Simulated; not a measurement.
Dissociation curve of GeH, doublet.

Computed with: UCCSDT(Q) = CCSDT(Q) on UHF/cc-pVTZ, cores with 3d frozen; MRCISD+Q = FIC MRCISD+Q on CASSCF(5,5)/cc-pVTZ, cores with 3d frozen.

Energies relative to the lowest point of each curve near equilibrium, in kcal/mol:

| R / Å | UCCSDT(Q) |
|---|---|
| 1.29 | 24.7 |
| 1.37 | 12.0 |
| 1.44 | 5.3 |
| 1.50 | 1.9 |
| 1.57 | 0.2 |
| 1.60 | 0.0 |
| 1.65 | 0.3 |
| 1.70 | 1.2 |
| 1.79 | 4.0 |
| 1.86 | 6.9 |
| 1.97 | 12.2 |
| 2.12 | 20.2 |

Q: Estimate the MRCISD+Q values at these points.

A: 1.29: 24.5; 1.37: 11.9; 1.44: 5.2; 1.50: 1.9; 1.57: 0.2; 1.60: 0.0; 1.65: 0.3; 1.70: 1.2; 1.79: 4.0; 1.86: 6.9; 1.97: 12.3; 2.12: 20.3 (kcal/mol).

The scan ran from 1.19 to 6.40 Å; beyond the distances shown one of the unrestricted levels run for this scan, shown here or not, changes its spin distribution in one step. The unrestricted determinant behind UCCSDT(Q) is spin-contaminated at 2.12 Å (<S²> up to 0.9, against 0.75 for a pure doublet).
